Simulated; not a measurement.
One thermal frame of Al (fcc), cell Al108, started from the crystal [in the run: it stayed crystalline; mean temperature 873 K (target 860 K); density 2.54 g/cm³, volume +6 % from the start crystal's], 860 K, computed (plane waves, PAW) at several levels on the same positions and k-sampling (one point, (1/4, 1/4, 1/4)); no spin polarisation or spin-orbit coupling.

The frame comes from MD with PBE. The base level is PBE (cutoff 420 eV), whose static pressure on this k-sampling is -0.2 GPa. On the run's last frame a denser k-mesh moved the forces by 0.047 eV/Å rms, the static pressure by 0.09 GPa and the free energy by -3 meV/atom, which is about how far such values are converged. That check is the base level's. Differences between levels on one k-sampling err less than the absolute values. Cutoffs of the other levels: 500 eV for r2SCAN, the files' default (420 eV for most) otherwise. Volume per atom 17.65 Å³.

| level | static pressure less the base's (GPa) | rms force change from the base (eV/Å) | cost |
|---|---|---|---|
| PBE | 0 | 0 | (base) |
| r2SCAN | ___ | 0.03 | (not compared) |

**Question.** Complete the blanks.

**Answer.** 
- r2SCAN, static pressure less the base's (GPa): -2.6

The program is a first-principles code.
